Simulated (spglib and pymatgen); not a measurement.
**Pr₂Ni₃Ge₅ structure problem**

```cif
data_Ge20Ni12Pr8
_chemical_formula_sum 'Pr8 Ni12 Ge20'
_space_group_name_H-M_alt 'Ibam'
_space_group_IT_number 72
_space_group_name_Hall '-I 2 2c'
_cell_length_a 9.78895
_cell_length_b 11.75641
_cell_length_c 5.93454
_cell_angle_alpha 90.000
_cell_angle_beta 90.000
_cell_angle_gamma 90.000
loop_
_space_group_symop_operation_xyz
  'x, y, z'
  '-x, -y, -z'
  '-x, -y, z'
  'x, y, -z'
  'x, -y, -z+1/2'
  '-x, y, z+1/2'
  '-x, y, -z+1/2'
  'x, -y, z+1/2'
  'x+1/2, y+1/2, z+1/2'
  '-x+1/2, -y+1/2, -z+1/2'
  '-x+1/2, -y+1/2, z+1/2'
  'x+1/2, y+1/2, -z+1/2'
  'x+1/2, -y+1/2, -z'
  '-x+1/2, y+1/2, z'
  '-x+1/2, y+1/2, -z'
  'x+1/2, -y+1/2, z'
loop_
_atom_site_label
_atom_site_type_symbol
_atom_site_symmetry_multiplicity
_atom_site_Wyckoff_symbol
_atom_site_fract_x
_atom_site_fract_y
_atom_site_fract_z
_atom_site_occupancy
Pr1 Pr 8 j 0.25928 0.13316 0.00000 1
Ni1 Ni 4 a 0.00000 0.00000 0.25000 1
Ni2 Ni 8 j 0.11199 0.36938 0.00000 1
Ge1 Ge 4 b 0.00000 0.50000 0.25000 1
Ge2 Ge 8 g 0.00000 0.24202 0.25000 1
Ge3 Ge 8 j 0.34884 0.39770 0.00000 1
```

Problem. Which lines does a powder of this crystal give with neutron radiation (λ = 1.5401 Å)?

Solution. Simulated powder pattern, neutron, λ = 1.5401 Å (kinematic, ideal powder, no thermal factors, coherent scattering alone; the 30 strongest lines at most, above 1 %, up to 2θ = 90°):

| 2θ (°) | d (Å) | I/Imax (%) | hkl |
|---|---|---|---|
| 18.10 | 4.894 | 24 | (200) |
| 23.13 | 3.841 | 31 | (121) |
| 34.85 | 2.571 | 47 | (321) |
| 35.33 | 2.537 | 50 | (202) |
| 35.59 | 2.520 | 47 | (240) |
| 43.28 | 2.088 | 100 | (042) |
| 47.27 | 1.921 | 17 | (242) |
| 48.14 | 1.888 | 47 | (402) |
| 48.34 | 1.881 | 43 | (440) |
| 49.44 | 1.841 | 7.6 | (123) |
| 51.49 | 1.773 | 25 | (521) |
| 56.55 | 1.626 | 21 | (323) |
| 56.90 | 1.616 | 18 | (361) |
| 62.53 | 1.484 | 30 | (004) |
| 63.20 | 1.470 | 21 | (080) |
| 65.18 | 1.430 | 13 | (602) |
| 65.34 | 1.426 | 14 | (640) |
| 69.32 | 1.354 | 16 | (523) |
| 69.63 | 1.349 | 11 | (561) |
| 73.59 | 1.286 | 11 | (642) |
| 73.94 | 1.280 | 12 | (363) |
| 74.07 | 1.278 | 29 | (244) |
| 74.54 | 1.272 | 24 | (282) |
| 77.19 | 1.234 | 8.3 | (291) |
| 78.00 | 1.224 | 14 | (800) |
| 82.22 | 1.171 | 8.7 | (572)+(354) |
| 82.77 | 1.165 | 40 | (444) |
| 83.22 | 1.160 | 31 | (482) |
| 85.49 | 1.135 | 8.7 | (563) |
| 89.29 | 1.096 | 12 | (325) |

Coordinates from mp-1188239 of the Materials Project (computed, not measured). By spglib and pymatgen, symprec 0.01 Å.
